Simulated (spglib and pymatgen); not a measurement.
## La$_{3}$SnC in Pm-3m

Space group Pm-3m (No. 221); a = 5.2203 Å, b = 5.2203 Å, c = 5.2203 Å, α = 90.00°, β = 90.00°, γ = 90.00°

```tsv
atom	site	symmetry	x	y	z
La	3d	4/mm.m	0.0000	0.0000	0.5000
Sn	1b	m-3m	0.5000	0.5000	0.5000
C	1a	m-3m	0.0000	0.0000	0.0000
```

Question: What layers does a cut along (001) meet, and what is the surface unit cell?

Answer: Surface mesh 5.220 Å × 5.220 Å, angle 90.0°, area 27.25 Å². The stacking repeats (up to a lateral shift) every 5.220 Å. Layers (atoms within 0.1 Å grouped), per mesh:

```tsv
layer	height (Å)	atoms	gap to next (Å)
1	0.00	La Sn	2.61
2	2.61	C La2	2.61
```

Coordinates from mp-1206443 of the Materials Project (computed, not measured). (spglib and pymatgen; tolerance 0.01 Å.)
